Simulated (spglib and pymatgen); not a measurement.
Film: HoB2Os, Pnma (No. 62), a = 5.8608 Å, b = 5.2888 Å, c = 6.3462 Å, α = β = γ = 90.00°.

Substrate: AlN, P6₃mc (No. 186), a = b = 3.1286 Å, c = 5.0170 Å, α = β = 90.00°, γ = 120.00°; face (110).

Problem. Find a small coincidence cell for low-index faces of HoB2Os on AlN (110), and its misfit.

Solution. Several could match; the one computed here: lattice matching after Zur and McGill, cells up to 250 Å², about 3 % in length and 1 % in angle, strain as put on the film; geometry alone, chemistry at the interface ignored.

```
film face  film meshes  substrate meshes  area (Å²)  side 1 (Å)  side 2 (Å)  angle (°)  strain 1 (%)  strain 2 (%)
---------  -----------  ----------------  ---------  ----------  ----------  ---------  ------------  ------------
(100)                4                 5      135.9        5.42       25.08       90.0          +2.5          -1.2
(010)             none                 –          –           –           –          –             –             –
(001)                5                 6      163.1        5.42       30.10       90.0          +2.5          +2.7
(110)             none                 –          –           –           –          –             –             –
```

AlN: Coordinates from mp-661 of the Materials Project (computed, not measured).

Coordinates from mp-1189925 of the Materials Project (computed, not measured). By spglib and pymatgen, symprec 0.01 Å.
